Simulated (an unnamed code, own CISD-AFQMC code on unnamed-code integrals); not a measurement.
H2Ge, SMILES `[GeH2]` (lower singlet) (charge 0, multiplicity 1). This singlet lies 0.98 eV below the relaxed triplet at the level composite: frozen-core CCSD(T) with HF/cc-pV5Z and the correlation energy extrapolated as X^-3 from cc-pVQZ and cc-pV5Z, plus phaseless AFQMC minus CCSD(T) in cc-pVTZ // PBE0-D3(BJ)/def2-TZVP (unnamed code).

Cartesian coordinates (Å):
```xyz
3

Ge    -0.0009     0.7474     0.0000
H     -1.1333    -0.3750     0.0000
H      1.1342    -0.3724     0.0000
```
Charge 0, spin multiplicity 1.

Frozen-core energies in cc-pVDZ from the unnamed code at a geometry from PBE0-D3(BJ)/def2-TZVP; the HF reference has <S^2> = 0.00 (restricted, and unstable towards unrestricted orbitals) and the T1 diagnostic is 0.009.

| level | energy (Ha) |
|---|---|
| HF | -2076.44359 |
| MP2 | -2076.54473 |
| CCSD | -2076.57077 |
| CCSD(T) | -2076.57381 |

Estimate the energies of CCSDT, CCSDT(Q), phaseless AFQMC, CISD trial (own CISD-AFQMC code on the unnamed code integrals; ±0.12 mHa) and CCSDTQ, and give each level's difference from CCSDTQ.


```json
[
 {"level": "MP2", "energy (Ha)": "-2076.54473", "difference from CCSDTQ (mHa)": "29.60"},
 {"level": "CCSD", "energy (Ha)": "-2076.57077", "difference from CCSDTQ (mHa)": "3.56"},
 {"level": "CCSD(T)", "energy (Ha)": "-2076.57381", "difference from CCSDTQ (mHa)": "0.53"},
 {"level": "CCSDT", "energy (Ha)": "-2076.57424", "difference from CCSDTQ (mHa)": "0.09"},
 {"level": "CCSDT(Q)", "energy (Ha)": "-2076.57431", "difference from CCSDTQ (mHa)": "0.02"},
 {"level": "phaseless AFQMC, CISD trial (own CISD-AFQMC code on the unnamed code integrals; ±0.12 mHa)", "energy (Ha)": "-2076.57426", "difference from CCSDTQ (mHa)": "0.08"},
 {"level": "CCSDTQ", "energy (Ha)": "-2076.57433", "difference from CCSDTQ (mHa)": "0.00"}
]
```
